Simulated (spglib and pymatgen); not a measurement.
# TbCuPbSe$_{3}$ in Pnma

Space group Pnma (No. 62); a = 10.679 Å, b = 4.070 Å, c = 13.640 Å, α = 90.00°, β = 90.00°, γ = 90.00°

```csv
atom,site,symmetry,x,y,z
Tb,4c,.m.,0.4863,0.2500,0.2583
Cu,4c,.m.,0.2418,0.7500,0.2806
Pb,4c,.m.,0.2249,0.2500,0.4959
Se,4c,.m.,0.0516,0.7500,0.3856
Se,4c,.m.,0.0833,0.2500,0.8957
Se,4c,.m.,0.2398,0.2500,0.1716
```

Task: How many optical modes are there at Γ, of which symmetry, and which show in IR and Raman spectra?

Result: Point group mmm, 24 atoms in the primitive cell, 72 modes. Γ = 12Ag + 6B1g + 12B2g + 6B3g + 6Au + 12B1u + 6B2u + 12B3u. Acoustic: B1u + B2u + B3u. IR active: 11B1u + 5B2u + 11B3u. Raman active: 12Ag + 6B1g + 12B2g + 6B3g. Silent: 6Au. (Labels as in phonopy's character tables, standard setting.)

Task: State what symmetry allows for the dielectric, piezoelectric and elastic tensors.

Result: 
- Point group: mmm
- Centre of inversion: yes
- Chiral (Sohncke) group: no
- Spontaneous polarisation: forbidden
- Dielectric tensor: 3 independent; non-zero ε11, ε22, ε33
- Piezoelectric tensor: all zero
- Elastic tensor: 9 independent; non-zero C11, C12, C13, C22, C23, C33, C44, C55, C66

(Cartesian frame: a along x, b in the xy plane; Voigt indices.)

Coordinates from mp-601286 of the Materials Project (computed, not measured). Analysis: spglib and pymatgen, 0.01 Å.
